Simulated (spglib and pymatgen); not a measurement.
Simulated powder pattern, Co Kα, λ = 1.79026 Å (kinematic, ideal powder, no thermal factors, no anomalous dispersion; the 14 strongest lines at most, above 1 %, up to 2θ = 90°):

| 2θ (°) | I/Imax (%) |
|---|---|
| 23.69 | 53 |
| 23.84 | 100 |
| 25.22 | 20 |
| 30.59 | 81 |
| 33.19 | 16 |
| 34.72 | 30 |
| 35.58 | 19 |
| 36.86 | 41 |
| 42.47 | 27 |
| 48.79 | 13 |
| 50.33 | 16 |
| 59.69 | 13 |
| 61.00 | 11 |
| 63.70 | 12 |

Q: To which candidate does the pattern belong?
A) RbSc(WO4)2, P-3m1 (No. 164), a = b = 5.9365 Å, c = 7.8401 Å, α = β = 90.00°, γ = 120.00°
B) Cs2W3SeO12, P6₃ (No. 173), a = b = 7.3601 Å, c = 13.1624 Å, α = β = 90.00°, γ = 120.00°
C) CsSc(WO4)2, C2/m (No. 12), a = 9.6602 Å, b = 5.9995 Å, c = 8.8135 Å, α = γ = 90.00°, β = 94.20°

A: C, CsSc(WO4)2, C2/m (No. 12), a = 9.6602 Å, b = 5.9995 Å, c = 8.8135 Å, α = γ = 90.00°, β = 94.20°

Other candidates: RbSc(WO4)2, DFT-relaxed, Materials Project mp-1209159; Cs2W3SeO12, DFT-relaxed, Materials Project mp-18371.

Coordinates from mp-1213174 of the Materials Project (computed, not measured). (spglib and pymatgen; tolerance 0.01 Å.)
